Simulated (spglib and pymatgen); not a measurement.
**VN: a form to analyse**

VN: hexagonal, a = 2.7339 Å, b = 2.7339 Å, c = 2.6414 Å, α = 90.00°, β = 90.00°, γ = 120.00°.

Question: Compute d for (1 -2 1) and (211) and their interplanar angle.

Answer: d(1 -2 1) = 1.214 Å, d(211) = 0.848 Å, angle between normals 97.3°; both lie in the zone [-3 1 5].

Question: Give the spacings of the planes (031) and (-1 -2 3) and the angle between them.

Answer: d(031) = 0.756 Å, d(-1 -2 3) = 0.628 Å, angle between normals 115.5°; both lie in the zone [11 -1 3].

Question: Give the spacings of the planes (313) and (223) and the angle between them.

Answer: d(313) = 0.526 Å, d(223) = 0.540 Å, angle between normals 12.8°; both lie in the zone [-3 -3 4].

The structure is the DFT-relaxed one (GGA, GGA+U or r2SCAN) of Materials Project entry mp-1018027. (spglib and pymatgen; tolerance 0.01 Å.)
